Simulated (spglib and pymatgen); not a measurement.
## Ce$_{2}$Mn$_{17}$C$_{2}$ in C2/m

Space group C2/m (No. 12); a = 9.5083 Å, b = 8.6312 Å, c = 6.4258 Å, α = γ = 90.00°, β = 98.60°

```json
[
 {"atom": "Ce", "site": "4i", "symmetry": "m", "x": "0.1442", "y": "0.5000", "z": "0.3409"},
 {"atom": "Mn", "site": "4i", "symmetry": "m", "x": "0.0965", "y": "0.0000", "z": "0.9027"},
 {"atom": "Mn", "site": "4g", "symmetry": "2", "x": "0.0000", "y": "0.2708", "z": "0.0000"},
 {"atom": "Mn", "site": "8j", "symmetry": "1", "x": "0.1413", "y": "0.1371", "z": "0.2790"},
 {"atom": "Mn", "site": "8j", "symmetry": "1", "x": "0.1000", "y": "0.2391", "z": "0.6598"},
 {"atom": "Mn", "site": "4i", "symmetry": "m", "x": "0.3497", "y": "0.0000", "z": "0.1346"},
 {"atom": "Mn", "site": "2c", "symmetry": "2/m", "x": "0.5000", "y": "0.5000", "z": "0.5000"},
 {"atom": "Mn", "site": "4e", "symmetry": "-1", "x": "0.2500", "y": "0.2500", "z": "0.0000"},
 {"atom": "C", "site": "4f", "symmetry": "-1", "x": "0.2500", "y": "0.2500", "z": "0.5000"}
]
```

### Question
Decompose the zone-centre vibrations into irreducible representations and say which are IR or Raman active.

### Answer
Point group 2/m, 21 atoms in the primitive cell, 63 modes. Γ = 13Ag + 11Bg + 17Au + 22Bu. Acoustic: Au + 2Bu. IR active: 16Au + 20Bu. Raman active: 13Ag + 11Bg. Silent: none. (Labels as in phonopy's character tables, standard setting.)

### Question
State what symmetry allows for the dielectric, piezoelectric and elastic tensors.

### Answer
- Point group: 2/m
- Centre of inversion: yes
- Chiral (Sohncke) group: no
- Spontaneous polarisation: forbidden
- Dielectric tensor: 4 independent; non-zero ε11, ε22, ε33, ε13
- Piezoelectric tensor: all zero
- Elastic tensor: 13 independent; non-zero C11, C12, C13, C15, C22, C23, C25, C33, C35, C44, C46, C55, C66

(Cartesian frame: b along y, a along x; Voigt indices.)

Structure: Materials Project mp-1227057, relaxed with DFT. By spglib and pymatgen, symprec 0.01 Å.
